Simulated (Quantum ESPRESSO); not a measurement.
# Quadrupole interaction in Cs₂LiScCl₆

```
CELL_PARAMETERS angstrom
      0.00000     5.20595     5.20595
      5.20595     0.00000     5.20595
      5.20595     5.20595     0.00000
ATOMIC_POSITIONS crystal
  Cs 0.75000 0.75000 0.75000
  Cs 0.25000 0.25000 0.25000
  Li 0.50000 0.50000 0.50000
  Sc 0.00000 0.00000 0.00000
  Cl 0.75814 0.24186 0.24186
  Cl 0.24186 0.75814 0.75814
  Cl 0.24186 0.75814 0.24186
  Cl 0.75814 0.24186 0.75814
  Cl 0.24186 0.24186 0.75814
  Cl 0.75814 0.75814 0.24186
```
Geometry: a computed entry of the Materials Project; it was not checked against measured cells. It is Cs2LiScCl6 in Fm-3m; whether this form has been observed was not checked. Stability against distortions was not tested. The run has no spin polarisation.

Principal values are ordered |Vxx| ≤ |Vyy| ≤ |Vzz|, η = (Vxx − Vyy)/Vzz, and C_Q = eQVzz/h is given by its size. Cores are frozen. Against all-electron runs on small test molecules, this scheme's |Vzz| missed by −3 to −9 % on Cl.

Quadrupole moments taken as inputs (sizes, barn, from the tables of PySCF and pymatgen): ¹³³Cs 0.00343, ⁷Li 0.0401, ⁴⁵Sc 0.22, ³⁵Cl 0.0817.

Task: What do the calculations give at each independent site (field gradients by a PBE PAW density (pw.x of a modified build of Quantum ESPRESSO, JTH datasets) with the all-electron reconstruction of Petrilli and co-workers, 25 Ha, k-mesh 4×4×4 through Γ)?

Result: 
```
site                          site symmetry  Vzz (a.u.)   η_Q  ∣C_Q∣ (MHz)
----------------------------  -------------  ----------  ----  -----------
Cs (atoms 1, 2)                        -43m           0     –    0 (¹³³Cs)
Li (atom 3)                            m-3m           0     –      0 (⁷Li)
Sc (atom 4)                            m-3m           0     –     0 (⁴⁵Sc)
Cl (atoms 5, 6, 7, 8, 9, 10)            4mm       0.715  0.00  13.7 (³⁵Cl)
```
